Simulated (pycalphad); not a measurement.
CALPHAD calculation (pycalphad, COST 507 light-alloy database (1999)), 1 atm. No gas phase is included, though pure Mg would boil below 1650 K. These are 1990s assessments: newer ones move some temperatures and phases. Kinetics are ignored, which matters at the lower temperatures.

How does the equilibrium phase assembly of Al-0.26Mg-1.16Mn (at.%) change on cooling from 1650 K to 370 K?


```tsv
T (K)	phases above	phases below
940.1	liquid	AL6MN + liquid
930.0	AL6MN + liquid	AL6MN + fcc + liquid
927.5	AL6MN + fcc + liquid	AL6MN + fcc
768.2	AL6MN + fcc	AL12MN + AL6MN + fcc
764.3	AL12MN + AL6MN + fcc	AL12MN + fcc
```
Changes were sought between steps of 40 K, so a narrower field can be missed.

Database names, with the compositions (at.%) that they take in these runs: AL6MN: Al 86 Mn 14; AL12MN: Al 92 Mn 8.
